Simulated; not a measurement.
Subject: the formation energy of CdO (wurtzite, P6₃mc) from the elements. Reaction: Cd (hcp) + 1/2 O2 (gas) → CdO (wurtzite). A negative value means that the right-hand side lies lower. The value is per atom of the solid.

CdO (wurtzite, P6₃mc), 4 atoms in the cell, strained: lattice held at the given values; this is a cell whose start was taken from, or built on, an entry of a structure database, and that this text hasn't matched to a measured one, k-point mesh 9×9×5 on the run's own vectors.
```
CELL_PARAMETERS angstrom
      3.64389     0.00000     0.00000
     -1.82194     3.15570     0.00000
      0.00000     0.00000     5.72849
ATOMIC_POSITIONS crystal
  Cd 0.66667 0.33333 0.49866
  Cd 0.33333 0.66667 0.99866
  O  0.66667 0.33333 0.88624
  O  0.33333 0.66667 0.38624
```

Cd (hcp, P6₃/mmc), 2 atoms in the cell, k-point mesh 24×24×10 on the run's own vectors. Conventional cell: a = 3.023 Å, b = 3.023 Å, c = 5.793 Å, α = 90.00°, β = 90.00°, γ = 120.00°.

An isolated O2 molecule (triplet) in a box of 11 × 11 × 13 Å.

Computed with an electronic-structure code (plane waves, PAW), the program's default PAW set, cutoff 420 eV. The structures are at rest with PBE, within the held lattices; other levels are single points on them. HSE06 runs on coarser k-point meshes, mended by the PBE difference between the two meshes. Some cells are metallic or hold partly filled levels, where a hybrid on a coarse mesh is less sure. Neutral cells; Fermi-Dirac smearing of at most 0.10 eV in the solids, energies taken to zero width. The lattices are those relaxed with PBE or held as stated, so at other levels the solids can be strained. A dispersion term (D3(BJ), or D4 for r2SCAN) was computed beside these levels and is taken off wherever the name lacks it. The PAW files were made for PBE and serve at the other functionals too. Space groups of crystals are read within 0.01 Å. No zero-point or thermal terms.

Predict the value from HSE06.

-1.03 eV/atom, for Cd (hcp) + 1/2 O2 (gas) → CdO (wurtzite).

The program is a first-principles code.
